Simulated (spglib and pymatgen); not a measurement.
```cif
data_As4Mo2O18Rb4
_chemical_formula_sum 'Rb4 Mo2 As4 O18'
_space_group_name_H-M_alt 'P-1'
_space_group_IT_number 2
_space_group_name_Hall '-P 1'
_cell_length_a 7.66609
_cell_length_b 7.79361
_cell_length_c 9.23295
_cell_angle_alpha 70.169
_cell_angle_beta 77.635
_cell_angle_gamma 87.985
loop_
_atom_site_label
_atom_site_type_symbol
_atom_site_symmetry_multiplicity
_atom_site_Wyckoff_symbol
_atom_site_fract_x
_atom_site_fract_y
_atom_site_fract_z
_atom_site_occupancy
Rb1 Rb 2 i 0.08360 0.74740 0.63450 1
Rb2 Rb 2 i 0.18960 0.83140 0.11880 1
Mo1 Mo 2 i 0.42610 0.23670 0.25470 1
As1 As 2 i 0.68340 0.65200 0.09820 1
As2 As 2 i 0.32770 0.16400 0.64230 1
O1 O 2 i 0.26910 0.05250 0.33540 1
O2 O 2 i 0.48300 0.22240 0.46270 1
O3 O 2 i 0.28700 0.42190 0.23270 1
O4 O 2 i 0.65510 0.05990 0.24540 1
O5 O 2 i 0.66920 0.41930 0.16060 1
O6 O 2 i 0.43100 0.29660 0.72950 1
O7 O 2 i 0.11290 0.24870 0.97520 1
O8 O 2 i 0.11910 0.21930 0.62440 1
O9 O 2 i 0.46140 0.24680 0.02750 1
```

Q: With the formal charges Rb +1, Mo +6, As +5, O -2, give the electrostatic site potentials and the Ewald energy per formula unit.

A: Ewald energy -689.65 eV per Rb2MoAs2O9 (-66541 kJ/mol). Potentials: Rb (2i at 0.084, 0.747, 0.634) -12.16 V, Rb (2i at 0.190, 0.831, 0.119) -12.85 V, Mo (2i) -56.31 V, As (2i at 0.683, 0.652, 0.098) -50.25 V, As (2i at 0.328, 0.164, 0.642) -50.32 V, O (2i at 0.269, 0.052, 0.335) 26.05 V, O (2i at 0.483, 0.222, 0.463) 31.93 V, O (2i at 0.287, 0.422, 0.233) 26.37 V, O (2i at 0.655, 0.060, 0.245) 29.73 V, O (2i at 0.669, 0.419, 0.161) 29.55 V, O (2i at 0.431, 0.297, 0.730) 32.13 V, O (2i at 0.113, 0.249, 0.975) 25.01 V, O (2i at 0.119, 0.219, 0.624) 24.29 V, O (2i at 0.461, 0.247, 0.027) 31.75 V (zero of potential: the cell average). This is the point-charge term alone, without repulsion, polarisation or covalency.

The structure is the DFT-relaxed one (GGA, GGA+U or r2SCAN) of Materials Project entry mp-555873. Worked out with spglib and pymatgen to 0.01 Å.
